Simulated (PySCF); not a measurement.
Gas-phase reaction: Sn₂O₂ + 6 Cl = 2 SnCl₂ + 2 ClO

Computed with PySCF and rigid-rotor harmonic-oscillator thermochemistry at 1 bar. † marks an energy on the PBE0/def2-TZVP geometry and frequencies; other levels use their own. Open shells (unrestricted): Cl (multiplicity 2, electronic degeneracy 6), ClO (multiplicity 2, electronic degeneracy 4); the rest are closed-shell singlets. Spin-orbit splitting is ignored; it lowers the true energy and changes the entropy of Cl, ClO. B3LYP is the form with VWN-RPA correlation. Sn: scalar-relativistic def2 core potential, no spin-orbit coupling. Sn₂O₂: computed as isolated molecules; such fragments, hydroxides, amides, oligomers or adducts are transient or little studied in the gas. The harmonic model lacks anharmonicity and excited electronic states, which grow with temperature; levels with a mode under 35 cm⁻¹ are left out. Soft modes under 120 cm⁻¹ make the harmonic entropy rough for SnCl₂.

ΔH° and ΔS° at 298 K: B3LYP/def2-TZVP† -710 kJ, -258 J/K; PBE/def2-SVP -795 kJ, -259 J/K; PBE0/def2-QZVP† -762 kJ, -258 J/K.

With the heat capacities included, give log10 K (1 bar) at 600, 1200, 1600, 1800, 2000 K from B3LYP/def2-TZVP†, PBE/def2-SVP, PBE0/def2-QZVP†.


```tsv
T (K)	B3LYP/def2-TZVP†	PBE/def2-SVP	PBE0/def2-QZVP†
600	48.2	55.5	52.6
1200	16.8	20.4	19.0
1600	8.8	11.5	10.5
1800	6.2	8.6	7.7
2000	4.0	6.2	5.4
```
